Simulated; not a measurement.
A set of related cells and their density of states at the Fermi level.

Cell A: a cell of composition Zn2Cu10, 8.74 g/cm³, strained in plane, with a, b and their angle held at those of Cu (fcc, Fm-3m); spin state with PBE: run without spin, k-point mesh 21×21×2.
```yaml
crystal:
  lattice:
    - [2.56669, 0.00000, 0.00000]
    - [1.28335, 2.22282, 0.00000]
    - [0.00000, 0.00000, 25.51025]
  atoms:
    - { symbol: Zn, position: [0.00000, 0.00000, 0.00000] }
    - { symbol: Cu, position: [0.33333, 0.33333, 0.08568] }
    - { symbol: Cu, position: [0.66667, 0.66667, 0.16774] }
    - { symbol: Cu, position: [0.00000, 0.00000, 0.25000] }
    - { symbol: Cu, position: [0.33333, 0.33333, 0.33226] }
    - { symbol: Cu, position: [0.66667, 0.66667, 0.41432] }
    - { symbol: Zn, position: [0.00000, 0.00000, 0.50000] }
    - { symbol: Cu, position: [0.66667, 0.66667, 0.58568] }
    - { symbol: Cu, position: [0.33333, 0.33333, 0.66774] }
    - { symbol: Cu, position: [0.00000, 0.00000, 0.75000] }
    - { symbol: Cu, position: [0.66667, 0.66667, 0.83226] }
    - { symbol: Cu, position: [0.33333, 0.33333, 0.91432] }
```

Cell B: a cell of composition Ga2Cu10, 8.81 g/cm³, strained in plane, with a, b and their angle held at those of Cu (fcc, Fm-3m); spin state with PBE: run without spin, k-point mesh 21×21×2.
```xyz
12
Lattice="2.5667 0.0000 0.0000 1.2833 2.2228 0.0000 0.0000 0.0000 25.5991" Properties=species:S:1:pos:R:3 pbc="T T T"
Ga     0.0000     0.0000     0.0000
Cu     1.2833     0.7409     2.2077
Cu     2.5667     1.4819     4.3045
Cu     0.0000     0.0000     6.3998
Cu     1.2833     0.7409     8.4950
Cu     2.5667     1.4819    10.5918
Ga     0.0000     0.0000    12.7995
Cu     2.5667     1.4819    15.0072
Cu     1.2833     0.7409    17.1040
Cu     0.0000     0.0000    19.1993
Cu     2.5667     1.4819    21.2946
Cu     1.2833     0.7409    23.3914
```

Cell C: a cell of composition Cu10Ge2, 8.72 g/cm³, strained in plane, with a, b and their angle held at those of Cu (fcc, Fm-3m); spin state with PBE: run without spin, k-point mesh 21×21×2.
```yaml
crystal:
  lattice:
    - [2.56669, 0.00000, 0.00000]
    - [1.28335, 2.22282, 0.00000]
    - [0.00000, 0.00000, 26.05216]
  atoms:
    - { symbol: Ge, position: [0.00000, 0.00000, 0.00000] }
    - { symbol: Cu, position: [0.33333, 0.33333, 0.08917] }
    - { symbol: Cu, position: [0.66667, 0.66667, 0.16965] }
    - { symbol: Cu, position: [0.00000, 0.00000, 0.25000] }
    - { symbol: Cu, position: [0.33333, 0.33333, 0.33035] }
    - { symbol: Cu, position: [0.66667, 0.66667, 0.41083] }
    - { symbol: Ge, position: [0.00000, 0.00000, 0.50000] }
    - { symbol: Cu, position: [0.66667, 0.66667, 0.58917] }
    - { symbol: Cu, position: [0.33333, 0.33333, 0.66965] }
    - { symbol: Cu, position: [0.00000, 0.00000, 0.75000] }
    - { symbol: Cu, position: [0.66667, 0.66667, 0.83035] }
    - { symbol: Cu, position: [0.33333, 0.33333, 0.91083] }
```

Cell D: a cell of composition Cu10As2, 8.66 g/cm³, strained in plane, with a, b and their angle held at those of Cu (fcc, Fm-3m); spin state with PBE: run without spin, k-point mesh 21×21×2.
```yaml
crystal:
  lattice:
    - [2.56669, 0.00000, 0.00000]
    - [1.28335, 2.22282, 0.00000]
    - [0.00000, 0.00000, 26.39098]
  atoms:
    - { symbol: As, position: [0.00000, 0.00000, 0.00000] }
    - { symbol: Cu, position: [0.33333, 0.33333, 0.09161] }
    - { symbol: Cu, position: [0.66667, 0.66667, 0.17073] }
    - { symbol: Cu, position: [0.00000, 0.00000, 0.25000] }
    - { symbol: Cu, position: [0.33333, 0.33333, 0.32927] }
    - { symbol: Cu, position: [0.66667, 0.66667, 0.40839] }
    - { symbol: As, position: [0.00000, 0.00000, 0.50000] }
    - { symbol: Cu, position: [0.66667, 0.66667, 0.59161] }
    - { symbol: Cu, position: [0.33333, 0.33333, 0.67073] }
    - { symbol: Cu, position: [0.00000, 0.00000, 0.75000] }
    - { symbol: Cu, position: [0.66667, 0.66667, 0.82927] }
    - { symbol: Cu, position: [0.33333, 0.33333, 0.90839] }
```

All numbers come from an electronic-structure code, plane waves with PAW, the program's default PAW set, cutoff 420 eV, 500 eV for r2SCAN. The structures are at rest with PBE, within the held lattices; other levels are single points on them. Neutral cells; Fermi-Dirac smearing of at most 0.10 eV in the solids, energies taken to zero width. The lattices are those relaxed with PBE or held as stated, so at other levels the solids can be strained, which adds to the spread. No structure search was made; lower ones may exist. No correction for cell size. Spin-orbit coupling is left out. A dispersion term ran beside these levels; it doesn't touch the electrons. Both spins, broadened by a Gaussian of 0.2 eV on the run's mesh.

Question: Give the density of states at the Fermi level (states/eV per atom) at the level r2SCAN, cell by cell.

Answer: 
| system | r2SCAN |
|---|---|
| A | 0.29 |
| B | 0.28 |
| C | 0.31 |
| D | 0.30 |

With r2SCAN the value differs by no more than 0.03 states/eV per atom between the cells.

Question: And at the other levels?

Answer: 
```csv
system,PBE
A,0.30
B,0.29
C,0.33
D,0.31
```

With PBE the value is lowest for B and highest for C.
